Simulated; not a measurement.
The system is TiBr3, space group R-3.

```xyz
8
Lattice="3.2714 1.8887 6.2107 -3.2714 1.8887 6.2107 0.0000 -3.7775 6.2107" Properties=species:S:1:pos:R:3 pbc="T T T"
Ti    0.0000    0.0000    6.2156
Ti    0.0000    0.0000   12.4164
Br    0.9952    1.8921    7.6956
Br   -2.1362   -0.0842    7.6956
Br    1.1411   -1.8079    7.6956
Br   -0.9952   -1.8921   10.9364
Br    2.1362    0.0842   10.9364
Br   -1.1411    1.8079   10.9364
```

Computed with an electronic-structure code: r²SCAN; plane-wave spin-polarised DFT, collinear, default PAW files, exchange couplings from one run's states. Settings: cutoff 500 eV, 4×4×4 k-mesh, Fermi-Dirac occupations, smearing width 0.02 eV, r2SCAN, search for lower states off, 6×6×6 mesh for the sums, bands up to c66, rigid moments, strain 0.01, strain kind biaxial, strain axis conventional c, PAW set soft 2, starting moments 0.9 0.9 0 0 0 0 0 0 μB. The run is spin-polarised. Functional: r²SCAN. Couplings at rigid moments, which can miss size and sign. The cell is a database entry; whether it is the phase that this substance takes at low temperature was not checked, so the results belong to this structure alone. The program's own search for lower states was off in the run that this rests on.

In doubt: couplings from runs with rigid moments are approximate, which bears on exchange couplings and what follows from them.

Question: What does the calculation give for the J_ij?

The strongest coupling is positive, which favours parallel moments, and the two atoms that it joins are parallel in this run. The largest J_ij, 2.27 meV, joins Ti and Ti at 3.78 Å; values above a tenth of it reach out to 3.78 Å.

Table of the J_ij, nearest shells first. Convention: E = -sum over ordered pairs i != j of J_ij e_i.e_j, unit vectors, each pair twice; J > 0 favours parallel moments.

| from | to | distance (Å) | count | J_ij (meV) |
| --- | --- | --- | --- | --- |
| Ti1 | Ti | 3.78 | 3 | 2.27 |
| Ti1 | Ti | 6.20 | 1 | -0.0548 |
| Ti1 | Ti | 6.54 | 6 | 0.160 |
| Ti1 | Ti | 7.27 | 6 | 0.0657 |
| Ti1 | Ti | 7.28 | 3 | 0.0518 |
| Ti1 | Ti | 7.55 | 3 | 0.0261 |
| Ti1 | Ti | 9.01 | 3 | -0.00516 |
| Ti1 | Ti | 9.01 | 3 | 0.00282 |
| Ti1 | Ti | 9.78 | 6 | 0.00145 |
| Ti1 | Ti | 9.79 | 3 | -0.00281 |
| Ti1 | Ti | 9.99 | 3 | 0.00907 |
| Ti1 | Ti | 9.99 | 3 | 0.00979 |
| Ti1 | Ti | 11.33 | 6 | 0.00430 |

Measured cost of this study's runs, whether or not they are used above (r2SCAN, spin-polarised, TiBr3, cutoff 500 eV), all on 4 threads of Arm Neoverse V1, shared host:

| run | atoms | k-mesh | runs | wall time |
| --- | --- | --- | --- | --- |
| SCF | 8 | 4×4×4 | 2 | 22 to 32 s each |
| SCF | 16 | 4×2×4 | 1 | 2.4 min |
| SCF, exchange couplings and bands, from a saved state | 8 | 4×4×4 | 3 | 91 s to 3 min each |
| SCF, exchange couplings and bands | 8 | 4×4×4 | 6 | 1.8 to 2.1 min each |
| SCF and magnetic anisotropy, from a saved state | 8 | 4×4×4 | 1 | 92 s |

Each time is that of one step. Some steps read the files of earlier runs, which need not all be listed here.

[Logs and program files are shortened in this print: banners, set-up blocks, solver, clock and traceback lines can be left out without a mark of their own.]

[Logs are printed without paths, hosts, clocks, repeated set-up lines and the standing remarks that a program may print on its own settings, such as how far it seeks lower states.]

[Hosts, paths, dates, database ids (printed as entryN), source tags and the programs' standing remarks are cut or masked in the printed files.]

[Where a cell is said to come from a database of computed structures, the database is the Materials Project.]
